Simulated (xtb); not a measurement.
(Z)-pent-2-enenitrile (C5H7N), SMILES C(#N)/C=C\CC. All values are semi-empirical tight-binding results from xtb (GFN2-xTB unless named), good for trends rather than for accurate numbers. The structure is a stationary point at GFN2-xTB. The values are those of a single conformer.

Task: Estimate the properties. (Estimate from the structure and the level; the computed values follow.)

Result: 
```
Quantity                                          Result
-----------------------------------------  -------------
orbital gap                                      4.06 eV
dipole moment                                     4.08 D
zero-point energy                          66.3 kcal/mol
G − E(el) at 298.15 K (modified RRHO)      47.0 kcal/mol
static polarisability (D4 model)              63.7 bohr³
solvation energy, GFN2-xTB/ALPB(water)     -5.8 kcal/mol
solvation energy, GFN2-xTB/ALPB(methanol)  -7.3 kcal/mol
```

Computed IR lines (harmonic; lines under 4 % of the strongest left out, lines within 3 cm⁻¹ merged):
ν (cm⁻¹): 773 (w), 833 (w), 910 (w), 1668 (m), 2369 (vs), 2945 (m), 2994 (w), 3032 (m), 3039 (m), 3047 (w), 3050 (w), 3063 (m) (against the strongest line: vs over 80 %, s over 45 %, m over 15 %, w over 4 %, vw less)
